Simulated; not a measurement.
Process, species as SMILES: C1CCCSCC1 → [CH]1CCCSCC1 + H atom (the C-H bond at the site shown breaks; other sites are not compared here)
Structures are relaxed separately at B3LYP-D3(BJ)/def2-TZVP, one conformer each, not searched for the lowest. Frequencies are from the program.
Geometry of the first species:
```
C
H 1 1.0926
H 1 1.0955 2 105.74
C 1 1.5332 2 107.22 3 -117.38
H 4 1.0936 1 108.61 2 -68.81
H 4 1.0959 5 106.51 1 -116.97
C 4 1.5245 5 108.95 6 -115.30
H 7 1.0913 4 109.84 5 55.58
H 7 1.0932 8 107.10 4 -120.21
C 1 1.5372 2 108.46 3 118.48
H 10 1.0922 1 108.36 2 88.35
H 10 1.0929 11 106.11 1 117.22
C 10 1.5325 11 108.90 12 115.34
H 13 1.0928 10 108.17 11 -44.03
H 13 1.0957 14 106.26 10 117.43
C 13 1.5302 14 109.13 15 115.33
H 16 1.0905 13 110.01 14 -39.38
H 16 1.0915 17 106.67 13 120.49
S 16 1.8212 17 106.08 18 113.28
```
Charge 0, spin multiplicity 1.

Quantity: bond dissociation energy (enthalpy at 298 K, with B3LYP-D3(BJ) rigid-rotor harmonic-oscillator terms), in eV. Cores are frozen in the correlated levels unless marked. UHF or UKS for open shells. No spin-orbit coupling. Non-relativistic. Basis-set limits of correlation are two-point, X^-3; Hartree-Fock from the larger set. [CCSD(T)-MP2]/basis is that difference in the basis named.

```csv
level,program,bond dissociation energy (eV),minus last row
HF/6-31G,unnamed code,3.00,-1.21
HF/cc-pV(Q+d)Z,unnamed code,3.05,-1.16
PBE-D4/def2-TZVPD,unnamed code + dftd4,3.95,-0.26
revPBE/def2-TZVPD,unnamed code,3.84,-0.37
r2SCAN/def2-TZVPD,unnamed code,3.89,-0.32
B3LYP-D3(BJ)/def2-TZVPD,unnamed code + dftd3,4.05,-0.16
B3LYP/def2-TZVPD,unnamed code,4.01,-0.20
PBE0-D4/def2-TZVP,unnamed code + dftd4,3.97,-0.24
PBE0/def2-TZVPD,unnamed code,3.95,-0.26
BHLYP-D4/def2-TZVPD,unnamed code + dftd4,4.01,-0.20
r2SCANh-D4/def2-TZVPD,unnamed code + dftd4,3.90,-0.31
LC-wPBE-D4/def2-TZVPD,unnamed code + dftd4,3.99,-0.22
RPA@PBE/cc-pV(T+d)Z,unnamed code,4.14,-0.07
SCS-MP2/6-31G,unnamed code,3.73,-0.48
"RI-MP2/CBS(cc-pV(T+d)Z,cc-pV(Q+d)Z)+[CCSD(T)-MP2]/cc-pV(T+d)Z",unnamed code,4.21,0.00
```
